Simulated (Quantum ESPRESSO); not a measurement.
**Input and output of a self-consistent single point for LaSi2Ag2 (P1, 5 atoms in the cell) (Quantum ESPRESSO)**

Method: PBEsol, GBRV 1.5 ultrasoft (PBESOL) pseudopotentials (plane waves; Quantum ESPRESSO).

Input as run:

```fortran
&control
    calculation = 'scf'
    prefix = 'La(SiAg)2'
    outdir = './out'
    pseudo_dir = './'
    tprnfor = .true.
    tstress = .true.
/
&system
    ibrav = 0
    nat = 5
    ntyp = 3
    ecutwfc = 40
    ecutrho = 320
    occupations = 'smearing'
    smearing = 'marzari-vanderbilt'
    degauss = 0.0147
/
&electrons
    conv_thr = 1.0d-10
    mixing_beta = 0.7
/
ATOMIC_SPECIES
La   138.9055  la_pbesol_v1.uspp.F.UPF
Si    28.0850  si_pbesol_v1.uspp.F.UPF
Ag   107.8682  ag_pbesol_v1.4.uspp.F.UPF
CELL_PARAMETERS angstrom
  -2.1524650000     2.1524650000     5.3293800000
   2.1524650000    -2.1524650000     5.3293800000
   2.1524650000     2.1524650000    -5.3293800000
ATOMIC_POSITIONS crystal
La   -0.0161050000   -0.0188720000   -0.0257760000
Si    0.6134650000    0.6312400000    0.0229670000
Si    0.3730060000    0.3882250000   -0.0163750000
Ag    0.2642370000    0.7451350000    0.4986660000
Ag    0.7653970000    0.2542730000    0.5205170000
K_POINTS automatic
5 5 6  0 0 0
```

Log, with long lists cut:

```
     G-vector sticks info
     --------------------
     sticks:   dense  smooth     PW     G-vecs:    dense   smooth      PW
     Sum        2941    1483    471                64421    22797    4159

     bravais-lattice index     =            0
     lattice parameter (alat)  =      11.5981  a.u.
     unit-cell volume          =     666.5082 (a.u.)^3
     number of atoms/cell      =            5
     number of atomic types    =            3
     number of electrons       =        57.00
     number of Kohn-Sham states=           35
     kinetic-energy cutoff     =      40.0000  Ry
     charge density cutoff     =     320.0000  Ry
     scf convergence threshold =      1.0E-10
     mixing beta               =       0.7000
     number of iterations used =            8  plain     mixing
     Exchange-correlation= SLA  PW   PSX  PSC
                           (   1   4  10   8   0   0   0)

     crystal axes: (cart. coord. in units of alat)
               a(1) = (  -0.350709   0.350709   0.868335 )
               a(2) = (   0.350709  -0.350709   0.868335 )
               a(3) = (   0.350709   0.350709  -0.868335 )

     reciprocal axes: (cart. coord. in units 2 pi/alat)
               b(1) = (  0.000000  1.425683  0.575814 )
               b(2) = (  1.425683  0.000000  0.575814 )
               b(3) = (  1.425683  1.425683  0.000000 )

     ./la_pbesol_v1.uspp.F.UPF
     Pseudo is Ultrasoft + core correction, Zval = 11.0
     Using radial grid of  995 points,  8 beta functions with:
     Q(r) pseudized with  8 coefficients,  rinner =    1.700   1.700   1.700
                                                       1.700   1.700   1.700
                                                       1.700

     ./si_pbesol_v1.uspp.F.UPF
     Pseudo is Ultrasoft + core correction, Zval =  4.0
     Using radial grid of  899 points,  6 beta functions with:
     Q(r) pseudized with  8 coefficients,  rinner =    0.900   0.900   0.900
                                                       0.900   0.900

     ./ag_pbesol_v1.4.uspp.F.UPF
     Pseudo is Ultrasoft + core correction, Zval = 19.0
     Using radial grid of  887 points,  6 beta functions with:
     Q(r) pseudized with  6 coefficients,  rinner =    1.300   1.300   1.300
                                                       1.300   1.300

     atomic species   valence    mass     pseudopotential
     La               11.00   138.90550     La( 1.00)
     Si                4.00    28.08500     Si( 1.00)
     Ag               19.00   107.86820     Ag( 1.00)

     No symmetry found

   Cartesian axes

     site n.     atom                  positions (alat units)
         1        La     tau(   1) = (  -0.0100103  -0.0080695  -0.0079896  )
         2        Si     tau(   2) = (   0.0142886   0.0018209   1.0608784  )
         3        Si     tau(   3) = (  -0.0004054  -0.0110803   0.6752228  )
         4        Ag     tau(   4) = (   0.3435419   0.0062314   0.4434641  )
         5        Ag     tau(   5) = (   0.0032942   0.3618058   0.4334322  )

     number of k points=   263  Marzari-Vanderbilt smearing, width (Ry)=  0.0147

     Number of k-points >= 100: set verbosity='high' to print them.

     Dense  grid:    64421 G-vectors     FFT dimensions: (  72,  72,  72)

     Smooth grid:    22797 G-vectors     FFT dimensions: (  48,  48,  48)

     Initial potential from superposition of free atoms

     starting charge      55.9692, renormalised to      57.0000

     negative rho (up, down):  7.776E-02 0.000E+00

     Self-consistent Calculation

     iteration #  1     ecut=    40.00 Ry     beta= 0.70
     Davidson diagonalization with overlap
     ethr =  1.00E-02,  avg # of iterations =  2.0

     negative rho (up, down):  1.292E-04 0.000E+00

     total energy              =    -705.85725022 Ry
     estimated scf accuracy    <       9.17096182 Ry

     iteration #  2     ecut=    40.00 Ry     beta= 0.70
     Davidson diagonalization with overlap
     ethr =  1.00E-02,  avg # of iterations =  4.9

     negative rho (up, down):  5.840E-03 0.000E+00

     total energy              =    -710.09138083 Ry
     estimated scf accuracy    <      24.85770679 Ry

     iteration #  3     ecut=    40.00 Ry     beta= 0.70
     Davidson diagonalization with overlap
     ethr =  1.00E-02,  avg # of iterations =  2.6

     negative rho (up, down):  1.755E-02 0.000E+00

     total energy              =    -712.62276933 Ry
     estimated scf accuracy    <       1.85528444 Ry

   [... 10 blocks of this kind left out ...]

     iteration # 14     ecut=    40.00 Ry     beta= 0.70
     Davidson diagonalization with overlap
     ethr =  1.77E-11,  avg # of iterations =  4.4

     negative rho (up, down):  5.705E-02 0.000E+00

     total energy              =    -712.59464361 Ry
     estimated scf accuracy    <          2.1E-10 Ry

     iteration # 15     ecut=    40.00 Ry     beta= 0.70
     Davidson diagonalization with overlap
     ethr =  3.74E-13,  avg # of iterations =  4.7

     negative rho (up, down):  5.705E-02 0.000E+00

     End of self-consistent calculation

     Number of k-points >= 100: set verbosity='high' to print the bands.

     the Fermi energy is    13.1280 ev

!    total energy              =    -712.59464361 Ry
     estimated scf accuracy    <          8.4E-11 Ry
     smearing contrib. (-TS)   =       0.00029435 Ry
     internal energy E=F+TS    =    -712.59493796 Ry

     The total energy is F=E-TS. E is the sum of the following terms:
     one-electron contribution =    -407.55085452 Ry
     hartree contribution      =     227.39449517 Ry
     xc contribution           =    -114.83077058 Ry
     ewald contribution        =    -417.60780802 Ry

     convergence has been achieved in  15 iterations

     negative rho (up, down):  5.705E-02 0.000E+00

     Forces acting on atoms (cartesian axes, Ry/au):

     atom    1 type  1   force =     0.01628888    0.00903711    0.01273356
     atom    2 type  2   force =    -0.01835618   -0.00428598    0.00158968
     atom    3 type  2   force =    -0.00792449    0.01820524    0.00699566
     atom    4 type  3   force =     0.00730434   -0.00232849   -0.01433165
     atom    5 type  3   force =     0.00268744   -0.02062788   -0.00698725

     Total force =     0.045342     Total SCF correction =     0.000019

     negative rho (up, down):  5.705E-02 0.000E+00
          total   stress  (Ry/bohr**3)                   (kbar)     P=      -33.89
  -0.00023378   0.00001086   0.00000329          -34.39        1.60        0.48
   0.00001086  -0.00022692   0.00003007            1.60      -33.38        4.42
   0.00000329   0.00003007  -0.00023048            0.48        4.42      -33.90

   JOB DONE.
```

The run converged in 15 iterations.

The starting cell comes from a database of computed structures (which also holds hypothetical and non-ambient phases and stackings), without a prior relaxation at this level. Its atoms were displaced at random from the sites of space group no. 139. With a pressure of about -3 GPa the cell is away from its equilibrium volume at this level.

Cost on one core of a shared machine: roughly 10 min.
